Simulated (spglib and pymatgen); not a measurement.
Film: HoTlSe2, R-3m, hexagonal axes (No. 166), a = b = 4.1470 Å, c = 23.2141 Å, α = β = 90.00°, γ = 120.00°.

Substrate: Ge, Fd-3m, origin choice 1 (No. 227), a = b = c = 5.6749 Å, α = β = γ = 90.00°; face (001).

Problem. How well do low-index faces of HoTlSe2 match Ge (001)? Give a small common cell within about 3 % in length and 1 % in angle.

Solution. One answer among several that fit: lattice matching after Zur and McGill, cells up to 250 Å², about 3 % in length and 1 % in angle, strain as put on the film; geometry alone, chemistry at the interface ignored.

```csv
film face,film meshes,substrate meshes,area (Å²),side 1 (Å),side 2 (Å),angle (°),strain 1 (%),strain 2 (%)
(001),none,–,–,–,–,–,–,–
(100),none,–,–,–,–,–,–,–
(110),4,14,225.4,8.03,28.09,90.0,-0.9,+2.3
(012),none,–,–,–,–,–,–,–
```

Ge: The structure is the DFT-relaxed one (GGA, GGA+U or r2SCAN) of Materials Project entry mp-32.

Coordinates from mp-569178 of the Materials Project (computed, not measured). Worked out with spglib and pymatgen to 0.01 Å.
